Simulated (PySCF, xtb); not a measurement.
disilanyl(trifluoro)silane (F₃H₅Si₃), SMILES F[Si](F)(F)[SiH2][SiH3].

GFN2-xTB (xtb 6.7.1) at its own geometry gives an orbital gap of 4.17 eV and a dipole moment of 3.69 D.

Geometry: PBE0-D3(BJ)/def2-SVP. Other conformers were not sampled.

What does PBE/def2-TZVP (PySCF) give? (An estimate is asked for; the answer gives what the named calculation found.)

gap 6.05 eV (levels -7.61 and -1.56 eV), dipole 2.41 D.
